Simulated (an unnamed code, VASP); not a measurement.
# InP: VASP beside the unnamed code, part 2 of 2

Aim: how closely do two programs agree when they are given the same cell, functional and k mesh? The cell is generated by rule, not measured, and may not be a known phase. Of the first pair: The structure shown is the start of the unnamed-code relaxation below; VASP solves that cell, so the two are compared at the walk's first step.

VASP 6.6.1 and the unnamed code.

So far: Starting point; the unnamed code: relaxation, r2SCAN; VASP: single point, r2SCAN, start cell, pair 1.

## Step 3: VASP: single point, r2SCAN, start cell, pair 1 (continued)

Level of this step: r2SCAN; plane waves and PAW (In_d, P); invented cell (VASP).

Numbers of over 12 decimals in the logs are rounded to 6 here.

OUTCAR, selected parts (step 3):

```text
ion  position               nearest neighbor table
   1  0.000  0.000  0.000-   6 2.51   6 2.51   6 2.51   4 2.64
   2  0.333  0.667  0.333-   4 2.51   4 2.51   4 2.51   5 2.64
   3  0.667  0.333  0.667-   5 2.51   5 2.51   5 2.51   6 2.64
   4  0.000  0.000  0.250-   2 2.51   2 2.51   2 2.51   1 2.64
   5  0.333  0.667  0.583-   3 2.51   3 2.51   3 2.51   2 2.64
   6  0.667  0.333  0.917-   1 2.51   1 2.51   1 2.51   3 2.64

  LATTYP: Found a hexagonal cell.
 ALAT       =     4.0660000000
 C/A-ratio  =     2.6014267093

 Subroutine GETGRP returns: Found  6 space group operations
 (whereof  6 operations were pure point group operations)

The static configuration has the point symmetry C_3v.

 Found     14 irreducible k-points:

   k-points           NKPTS =     14   k-points in BZ     NKDIM =     14   number of bands    NBANDS=     33

   dimension x,y,z NGX =    28 NGY =   28 NGZ =   72
   dimension x,y,z NGXF=    56 NGYF=   56 NGZF=  144

   ENCUT  =  440.0 eV  32.34 Ry    5.69 a.u.   6.95  6.95 18.09*2*pi/ulx,y,z

   NELECT =      54.0000    total number of electrons

 k-points in reciprocal lattice and weights: Automatic mesh
   0.00000000  0.00000000  0.00000000       0.014
   0.16666667 -0.00000000  0.00000000       0.083
   0.33333333 -0.00000000  0.00000000       0.083
   0.50000000 -0.00000000  0.00000000       0.042
   0.16666667  0.16666667  0.00000000       0.083
   0.33333333  0.16666667  0.00000000       0.167
   0.33333333  0.33333333  0.00000000       0.028
   0.00000000  0.00000000  0.50000000       0.014
   0.16666667 -0.00000000  0.50000000       0.083
[...]
0.33333333  0.16666667  0.50000000       0.167
   0.33333333  0.33333333  0.50000000       0.028

 average (electrostatic) potential at core
       1-101.2611       2-101.2611       3-101.2611       4 -85.7531       5 -85.7532
       6 -85.7531

 E-fermi :   5.5529

 k-point     1 :       0.0000    0.0000    0.0000
  band No.  band energies     occupation
    ...
     23       4.3997      2.00000
     24       4.3997      2.00000
     25       4.8145      2.00000
     26       5.0566      2.00000
     27       5.0566      2.00000
     28       6.0493      0.00000
     29       7.4019      0.00000
     30       7.4019      0.00000
     31       9.0345      0.00000
     32       9.6984      0.00000
    ...

 k-point     2 :       0.1667   -0.0000    0.0000
  band No.  band energies     occupation
    ...
     23       3.2399      2.00000
     24       3.7710      2.00000
     25       4.2710      2.00000
     26       4.5968      2.00000
     27       4.6020      2.00000
     28       7.0485      0.00000
     29       8.3259      0.00000
     30       8.5043      0.00000
     31       9.1024      0.00000
     32       9.5282      0.00000
    ...

 k-point     3 :       0.3333   -0.0000    0.0000
  band No.  band energies     occupation
    ...
     23       2.3189      2.00000
     24       3.0492      2.00000
     25       3.7711      2.00000
     26       3.8502      2.00000
     27       3.8903      2.00000
     28       7.5369      0.00000
     29       7.5485      0.00000
     30       8.2192      0.00000
     31       8.3112      0.00000
     32       9.1190      0.00000
    ...

  Total        4.3162301      4.3162293     -3.5861623      0.0000000      0.0000000     -0.0000000
  in kB       45.6636742     45.6636667    -37.9399023      0.0000000      0.0000000     -0.0000000
  external PRESSURE =      17.7958129 kB  Pullay stress =       0.0000000 kB

  energy-cutoff  :      440.00
  volume of cell :      151.44
      direct lattice vectors                 reciprocal lattice vectors
     4.066000000  0.000000000  0.000000000     0.245941958  0.141994667  0.000000000
    -2.033000000  3.521259000  0.000000000     0.000000000  0.283989334  0.000000000
     0.000000000  0.000000000 10.577401000     0.000000000  0.000000000  0.094541183

 POSITION                                       TOTAL-FORCE (eV/Angst)
 -----------------------------------------------------------------------------------
      0.00000      0.00000      0.00000         0.000000      0.000000      0.472195
     -0.00000      2.34751      3.52580         0.000000      0.000000      0.472195
      2.03300      1.17375      7.05160        -0.000000      0.000000      0.472195
      0.00000      0.00000      2.64435         0.000000     -0.000000     -0.472195
     -0.00000      2.34751      6.17015        -0.000000     -0.000000     -0.472195
      2.03300      1.17375      9.69595        -0.000000     -0.000000     -0.472195
 -----------------------------------------------------------------------------------
    total drift:                                0.000001      0.000006     -0.005679

  FREE ENERGIE OF THE ION-ELECTRON SYSTEM (eV)
  ---------------------------------------------------
  free  energy   TOTEN  =       -96.6987717099 eV

  energy  without entropy=      -96.6987717099  energy(sigma->0) =      -96.69877171

 total charge
# of ion       s       p       d       tot
------------------------------------------
    1        0.819   0.804   9.904  11.527
    2        0.819   0.804   9.904  11.527
    3        0.819   0.804   9.904  11.527
    4        1.017   1.520   0.000   2.537
    5        1.017   1.520   0.000   2.537
    6        1.017   1.520   0.000   2.537
--------------------------------------------------
tot          5.507   6.970  29.713  42.190

[... 3 further parts left out ...]
```

The run ends at a pressure of 1.78 GPa, with forces up to 0.47 eV/Å.

## Step 4: Differences

Known differences besides the potentials themselves: VASP keeps PBE cores, the unnamed code makes them for the functional; fixed occupations in the unnamed code, narrow Gaussian smearing in VASP; the cutoff is 500 eV in the unnamed code and 440 eV in VASP. Total energies have different zeros and are not compared.

Forces (eV/Å; atoms numbered as in POSCAR):

```
atom       unnamed x, y, z          VASP x, y, z
 In1   0.000, 0.000, 0.481   0.000, 0.000, 0.472
 In2   0.000, 0.000, 0.481   0.000, 0.000, 0.472
 In3   0.000, 0.000, 0.481   0.000, 0.000, 0.472
  P4  0.000, 0.000, -0.481  0.000, 0.000, -0.472
  P5  0.000, 0.000, -0.481  0.000, 0.000, -0.472
  P6  0.000, 0.000, -0.481  0.000, 0.000, -0.472
```

The forces differ by 5.2 meV/Å r.m.s., which is 1.9 % of the r.m.s. force of 0.273 eV/Å (both taken over all components). VASP's last cycles still show a density residual of 4e-03, so its state may not be settled.

## Step 5: unnamed code: relaxation, r2SCAN

This run makes the geometry at which the two programs are then compared. The cell compared in this pair holds 148.76 Å³, against 151.44 Å³ for the pair before.

The structure compared here is the end of the unnamed-code relaxation.

This is the run of step 2 again, met here at its other cell.

## Step 6: VASP: single point, r2SCAN, cell relaxed in part, pair 2

The same cell, functional and mesh now go to VASP, with its own data sets.

Input file INCAR:

```
SYSTEM = InP
PREC = Accurate
ENCUT = 550
EDIFF = 1E-06
NELM = 120
ISMEAR = 0
SIGMA = 0.01
LREAL = .FALSE.
ALGO = Normal
METAGGA = R2SCAN
LASPH = .TRUE.
NBANDS = 33
LORBIT = 11
LWAVE = .FALSE.
LCHARG = .FALSE.
ISIF = 2
GGA_COMPAT = .FALSE.
EFERMI = MIDGAP
LMIXTAU = .TRUE.
KPAR = 2
```

Input file POSCAR:

```
InP
1.0
    4.0660000000      0.0000000000      0.0000000000
   -2.0330000000      3.5212592918      0.0000000000
    0.0000000000      0.0000000000     10.3899495912
In P
3 3
Direct
    0.0000000000      0.0000000000      0.0024546846
    0.3333333333      0.6666666667      0.3357880180
    0.6666666667      0.3333333333      0.6691213513
    0.0000000000      0.0000000000      0.2475453154
    0.3333333333      0.6666666667      0.5808786487
    0.6666666667      0.3333333333      0.9142119820
```

Input file KPOINTS:

```
Automatic mesh
0
Gamma
6 6 2
0 0 0
```

The projector-augmented-wave data sets are In_d and P (PBE family, release 64).

Started as:

```sh
mpirun -np 2 vasp_std
```

The program printed:

```text
[banner, memory and clock lines left out]
running    2 mpi-ranks, on    1 nodes
[...]
[... a notice as in an earlier step ...]

 LDA part: xc-table for (None), standard interpolation
 POSCAR, INCAR and KPOINTS ok, starting setup
[...]
entering main loop
       N       E                     dE             d eps       ncg     rms          rms(c)
DAV:   1     0.443877807304E+03    0.44388E+03   -0.26337E+04   924   0.202E+03
DAV:   2    -0.433377682859E+02   -0.48722E+03   -0.47939E+03   932   0.477E+02
DAV:   3    -0.104376111812E+03   -0.61038E+02   -0.59549E+02  1119   0.188E+02
DAV:   4    -0.107442563708E+03   -0.30665E+01   -0.30560E+01  1167   0.418E+01
[...]
DAV:  21    -0.967755562008E+02   -0.19307E-04   -0.95071E-06   846   0.197E-02    0.285E-02
DAV:  22    -0.967755775295E+02   -0.21329E-04   -0.19347E-05   988   0.361E-02    0.476E-02
DAV:  23    -0.967755776754E+02   -0.14593E-06   -0.14120E-06   831   0.668E-03
   1 F= -.96775578E+02 E0= -.96775578E+02  d E =0.000000E+00
```

Parts of OUTCAR (step 6):

```text
  Total        3.7242000      3.7242000     -0.2376762      0.0000000      0.0000000      0.0000000
  in kB       40.1111169     40.1111169     -2.5598673      0.0000000      0.0000000      0.0000000
  external PRESSURE =      25.8874555 kB  Pullay stress =       0.0000000 kB

 POSITION                                       TOTAL-FORCE (eV/Angst)
 -----------------------------------------------------------------------------------
      0.00000      0.00000      0.02550         0.000000     -0.000000     -0.002888
     -0.00000      2.34751      3.48882         0.000000      0.000000     -0.002888
      2.03300      1.17375      6.95214        -0.000000      0.000000     -0.002888
      0.00000      0.00000      2.57198        -0.000000      0.000000      0.002888
     -0.00000      2.34751      6.03530        -0.000000     -0.000000      0.002888
      2.03300      1.17375      9.49862         0.000000      0.000000      0.002888
 -----------------------------------------------------------------------------------
    total drift:                                0.000000     -0.000000      0.002112

  FREE ENERGIE OF THE ION-ELECTRON SYSTEM (eV)
  ---------------------------------------------------
  free  energy   TOTEN  =       -96.7755776754 eV

  energy  without entropy=      -96.7755776754  energy(sigma->0) =      -96.77557768

[... 1 part as in an earlier step ...]

[... 2 further parts left out ...]
[key lines of the parts left out:]
E-fermi :   5.8328
```

The run ends at a pressure of 2.59 GPa, with forces up to 0.0029 eV/Å.

## Step 7: Differences

What differs besides the data sets and the points named for the pairs above, as far as they apply: the cutoff is 500 eV in the unnamed code and 550 eV in VASP; the unnamed code's pressure holds a Pulay correction, VASP's none. Total energies have different zeros and are not compared.

Compared:

```
              quantity  unnamed  VASP  difference
        pressure (GPa)    2.82   2.59       +0.23
gap on the k mesh (eV)   1.081  1.084      -0.003
```

The largest component of a force difference here is 4 meV/Å. A gap on the mesh is an upper bound, since the band edges may lie between its points. VASP's last cycles still show a density residual of 5e-03, so its state may not be settled.

## Step 8: Summary of results

```yaml
r_m_s_force_difference_single_point_r2scan_start_cell_pair_1: 1.9 % of the r.m.s. force
difference_in_gap_on_the_k_mesh_single_point_r2scan_cell_relaxed_in_part_pair_2: -0.0034 eV
```

In words: The r.m.s. force difference is 1.9 % of the r.m.s. force (single point, r2SCAN, start cell, pair 1), within the 3 % picked in this series as the mark of a large difference. How closely two codes agree says nothing of how well the functional describes the real material.

[Lines on the potential files, build, host, timing and source positions are cut from VASP's logs without a mark.]

[Logs are printed without paths, hosts, clocks, repeated set-up lines and the standing remarks that a program may print on its own settings, such as how far it seeks lower states.]

[Hosts, paths, dates, database ids (printed as entryN), source tags and the programs' standing remarks are cut or masked in the printed files.]

[VASP runs that did not converge can be left out without a line of their own.]
